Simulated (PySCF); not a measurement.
System: CH₃Si, charge -1, multiplicity 1. It need not be the lowest isomer of its formula. Whether it binds its extra electron was not tested at this geometry. 
Structure (B3LYP-D3(BJ)/def2-TZVP (unnamed code) minimum search):
SMILES: [CH-]=[SiH2]
```xyz
5

C     -1.2522     0.0856    -0.0446
Si     0.4616     0.0157     0.0153
H     -1.7247    -0.9109    -0.0361
H      1.5021    -1.0964     0.0780
H      1.2737     1.2742     0.0118
```
Charge -1, spin multiplicity 1.

Dispersion corrections to the total energy (kcal/mol) from the dftd3 and dftd4 libraries through PySCF: D3(BJ) without and D4 with the three-body term, each with the damping fitted for the functional named.

```
functional  D3(BJ)     D4
----------  ------  -----
TPSS             ?  -3.18
revPBE       -4.23  -7.64
TPSSh            ?  -2.86
PW6B95       -0.88  -2.22
PBE          -1.66  -2.35
B2GP-PLYP    -1.36      ?
LC-wPBE      -1.59  -2.63
```

Task: Some entries are withheld; supply them.

Result: 
- TPSS, D3(BJ): -2.10
- TPSSh, D3(BJ): -1.92
- B2GP-PLYP, D4: -0.96
